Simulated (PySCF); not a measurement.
Gas-phase reaction: Cl2 + C + C2H3Cl ⇌ 3 CHCl

Energies from PySCF, thermal terms from the rigid-rotor harmonic-oscillator model, ideal gas at 1 bar. † marks an energy on the PBE0/def2-TZVP geometry and frequencies. MP2 freezes the core. Open shells (unrestricted): C (multiplicity 3, electronic degeneracy 9); the rest are closed-shell singlets. Spin-orbit splitting is ignored; it lowers the true energy and changes the entropy of C. B3LYP is the form with VWN-RPA correlation. MP2 isn't extrapolated to the basis-set limit; its ΔH°(298 K) is 292.7 kJ in def2-SVP and 265.2 kJ in def2-TZVPP. The harmonic model lacks anharmonicity and excited electronic states, which grow with temperature; levels with a mode under 35 cm⁻¹ are left out.

```csv
level,"ΔE electronic, kJ","ΔH°(298 K), kJ","ΔS°(298 K), J/K","ΔG°(2500 K), kJ"
B3LYP/def2-TZVP†,241,218,60,89
HF/def2-TZVP†,339,316,60,187
M06-2X/def2-TZVP†,259,236,60,106
MP2/def2-TZVPP†,288,265,60,136
PBE/def2-TZVP†,223,200,60,71
PBE0/def2-QZVP†,260,237,60,107
ωB97M-V/def2-TZVP†,235,212,60,83
```
ΔH° is lowest at PBE/def2-TZVP† and highest at HF/def2-TZVP†. No reference value is set beside these.
